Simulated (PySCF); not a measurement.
C3H12AlN, SMILES [CH3][Al]([CH3])([CH3])<-[NH3] (connectivity only; charge and spin as stated), neutral, multiplicity 1. Atoms are numbered in the order given.

```xyz
17

Al     0.0000     0.0000     0.2464
C     -1.6966     0.9795     0.5796
H     -1.6945     2.0061     0.1682
H     -1.8831     1.0872     1.6638
H     -2.5846     0.4644     0.1682
C      1.6966     0.9795     0.5796
H      1.6945     2.0061     0.1682
H      2.5846     0.4644     0.1682
H      1.8831     1.0872     1.6638
C      0.0000    -1.9590     0.5796
H      0.0000    -2.1744     1.6638
H      0.8901    -2.4705     0.1682
H     -0.8901    -2.4705     0.1682
N      0.0000     0.0000    -1.8512
H      0.8243    -0.4759    -2.2257
H      0.0000     0.9518    -2.2257
H     -0.8243    -0.4759    -2.2257
```
Charge 0, spin multiplicity 1.

The structure is a stationary point at B3LYP-D3(BJ)/def2-SVP. The isomer is the one that the SMILES or the coordinates give; other isomers of the formula were not compared. The values are those of a single conformer.

Computed with CAM-B3LYP/def2-TZVP in PySCF.

ESP charges are fitted to the potential on shells at 1.4 to 2.0 van der Waals radii. Atomic charges (e):

```tsv
atom	Mulliken	Löwdin	ESP fit	meta-Löwdin	IAO
Al1	0.56	-0.09	1.20	0.78	1.01
C2	-0.60	-0.50	-0.89	-0.66	-0.81
H3	0.10	0.12	0.14	0.10	0.12
H4	0.12	0.13	0.15	0.11	0.14
H5	0.10	0.12	0.14	0.10	0.12
C6	-0.60	-0.50	-0.89	-0.66	-0.81
H7	0.10	0.12	0.14	0.10	0.12
H8	0.10	0.12	0.14	0.10	0.12
H9	0.12	0.13	0.15	0.11	0.14
C10	-0.60	-0.50	-0.88	-0.66	-0.81
H11	0.12	0.13	0.15	0.11	0.14
H12	0.10	0.12	0.14	0.10	0.12
H13	0.10	0.12	0.14	0.10	0.12
N14	-0.54	-0.06	-0.83	-0.49	-0.62
H15	0.28	0.18	0.33	0.26	0.29
H16	0.28	0.18	0.33	0.26	0.29
H17	0.28	0.18	0.33	0.26	0.29
```
